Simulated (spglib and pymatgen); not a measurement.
## Ho$_{2}$Pd$_{2}$Pb structure problem

Ho₂Pd₂Pb: tetragonal, a = 7.8029 Å, b = 7.8029 Å, c = 3.6155 Å, α = 90.00°, β = 90.00°, γ = 90.00°.

Task: Compute d for (-2 3 1) and (-1 -2 3) and their interplanar angle.

Result: d(-2 3 1) = 1.857 Å, d(-1 -2 3) = 1.139 Å, angle between normals 69.7°; both lie in the zone [11 5 7].

Task: Compute d for (2 -2 3) and (-1 2 1) and their interplanar angle.

Result: d(2 -2 3) = 1.104 Å, d(-1 2 1) = 2.511 Å, angle between normals 68.7°; both lie in the zone [-8 -5 2].

Task: Compute d for (233) and (031) and their interplanar angle.

Result: d(233) = 1.053 Å, d(031) = 2.111 Å, angle between normals 33.0°; both lie in the zone [-3 -1 3].

Structure: Materials Project mp-31089, relaxed with DFT. Analysis: spglib and pymatgen, 0.01 Å.
